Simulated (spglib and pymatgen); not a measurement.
Ho5Ga3: one structure

```
Ho5Ga3
1.0
    8.52107     0.00000     0.00000
   -4.26053     7.37946     0.00000
    0.00000     0.00000     6.51031
Ho Ga
10 6
Cartesian
  3.18104   5.50973   1.62758
  1.07949   1.86973   4.88273
 -3.18104   5.50973   4.88273
 -1.07949   1.86973   1.62758
  2.15898   0.00000   1.62758
  6.36209   0.00000   4.88273
  0.00000   4.91964   0.00000
  4.26053   2.45982   0.00000
  4.26053   2.45982   3.25515
  0.00000   4.91964   3.25515
 -1.67997   2.90980   4.88273
 -2.58056   4.46967   1.62758
  5.16113   0.00000   1.62758
  3.35994   0.00000   4.88273
  2.58056   4.46967   4.88273
  1.67997   2.90980   1.62758
```

**Question.** Compute the reciprocal basis b1, b2, b3 (a_i·b_j = 2π δ_ij).

**Answer.** rows in 1/Å:
```
0.7374  0.4257  0.0000
0.0000  0.8514  0.0000
0.0000  0.0000  0.9651
```

Zone volume 0.6059 Å⁻³.

**Question.** How many irreducible k-points remain of a Γ-centred 6×6×8 mesh, with time reversal?

**Answer.** 35 of 288.

The structure is the DFT-relaxed one (GGA, GGA+U or r2SCAN) of Materials Project entry mp-570816. (spglib and pymatgen; tolerance 0.01 Å.)
